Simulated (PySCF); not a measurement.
Gas-phase reaction: 3 Sn(CH₃)₄ → 3 SnH₄ + 4 C₃H₆ (cyclic)

Computed with PySCF and rigid-rotor harmonic-oscillator thermochemistry at 1 bar. † marks an energy on the PBE0/def2-TZVP geometry and frequencies. All species are closed-shell singlets. Sn: scalar-relativistic def2 core potential, no spin-orbit coupling. The harmonic model lacks anharmonicity and excited electronic states, which grow with temperature; levels with a mode under 35 cm⁻¹ are left out. Internal rotation in Sn(CH₃)₄ is treated as a harmonic vibration of one conformer, which makes the entropy rough.

| level | ΔE electronic, kJ | ΔH°(298 K), kJ | ΔS°(298 K), J/K | ΔG°(600 K), kJ |
|---|---|---|---|---|
| BLYP/def2-TZVP† | 710 | 626 | 400 | 397 |
| HF/def2-TZVP† | 656 | 572 | 400 | 343 |
| M06-2X/def2-TZVP† | 801 | 717 | 400 | 488 |
| r2SCAN/def2-TZVP† | 771 | 688 | 400 | 459 |
| ωB97X-V/def2-TZVP† | 753 | 669 | 400 | 440 |
ΔH° is lowest at HF/def2-TZVP† and highest at M06-2X/def2-TZVP†. No reference value is set beside these.
